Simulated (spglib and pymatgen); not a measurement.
Given:

```xyz
35
Lattice="8.6712 0.0000 0.0000 -1.5010 8.5429 0.0000 -1.5697 -1.8348 8.3310" Properties=species:S:1:pos:R:3 pbc="T T T"
Hf     3.5507    -0.9174     4.1655
Tl     0.8963     1.0922     1.3404
Tl     4.7043     5.6160     6.9905
Fe    -1.5353     3.3541     4.1655
Fe     3.5851     4.2715     0.0000
Mo     0.4997     0.5336     5.4051
Mo     5.1009     6.1746     2.9258
Mo     0.4067     5.0935     1.7445
Mo     5.1938     1.6146     6.5864
Mo     4.9927     1.4852     1.6312
Mo     0.6078     5.2230     6.6997
O      1.8022     0.2255     4.1272
O      3.7984     6.4826     4.2038
O     -0.1318     3.6388     2.6942
O      5.7323     3.0693     5.6367
O      3.6247     2.5451     1.0697
O      1.9759     4.1630     7.2613
O      1.2916     1.3549     6.7881
O      4.3089     5.3532     1.5429
O      1.0948     6.2820     2.9383
O      4.5058     0.4261     5.3926
O      6.0116     2.4199     2.7750
O     -0.4111     4.2883     5.5559
O     -0.7339     1.5854     4.6128
O      6.3345     5.1227     3.7181
O      1.6871     4.5882     0.5790
O      3.9134     2.1200     7.7519
O      4.2214     0.0573     2.4860
O      1.3792     6.6508     5.8450
O     -0.2019    -0.9925     5.8875
O      5.8025     7.7006     2.4435
O     -0.9495     5.8193     0.9122
O      6.5501     0.8888     7.4187
O      5.9165     0.9043     0.2733
O     -0.3160     5.8038     8.0577
```

**Question.** Determine the space group and list the independent atoms.

**Answer.** Triclinic, point group -1, Pearson symbol aP35; the primitive cell holds 35 atoms. Sites, in one of the equivalent choices of origin:

Space group P-1 (No. 2); a = 8.6712 Å, b = c = 8.6738 Å, α = 100.20°, β = 100.43°, γ = 99.96°

| atom | site | symmetry | x | y | z |
|---|---|---|---|---|---|
| Hf | 1f | -1 | 0.5000 | 0.0000 | 0.5000 |
| Tl | 2i | 1 | 0.1606 | 0.1624 | 0.1609 |
| Fe | 1g | -1 | 0.0000 | 0.5000 | 0.5000 |
| Fe | 1e | -1 | 0.5000 | 0.5000 | 0.0000 |
| Mo | 2i | 1 | 0.2100 | 0.2018 | 0.6488 |
| Mo | 2i | 1 | 0.1958 | 0.6412 | 0.2094 |
| Mo | 2i | 1 | 0.6486 | 0.2159 | 0.1958 |
| O | 2i | 1 | 0.3205 | 0.1328 | 0.4954 |
| O | 2i | 1 | 0.1291 | 0.4954 | 0.3234 |
| O | 2i | 1 | 0.4976 | 0.3255 | 0.1284 |
| O | 2i | 1 | 0.6458 | 0.6664 | 0.1852 |
| O | 2i | 1 | 0.3305 | 0.8111 | 0.3527 |
| O | 2i | 1 | 0.1850 | 0.6452 | 0.6669 |
| O | 2i | 1 | 0.0683 | 0.3045 | 0.5537 |
| O | 2i | 1 | 0.3027 | 0.5520 | 0.0695 |
| O | 2i | 1 | 0.5531 | 0.0708 | 0.2984 |
| O | 2i | 1 | 0.1108 | 0.0356 | 0.7067 |
| O | 2i | 1 | 0.0323 | 0.7047 | 0.1095 |
| O | 2i | 1 | 0.7078 | 0.1129 | 0.0328 |

Structure: Materials Project mp-1224453, relaxed with DFT. (spglib and pymatgen; tolerance 0.01 Å.)
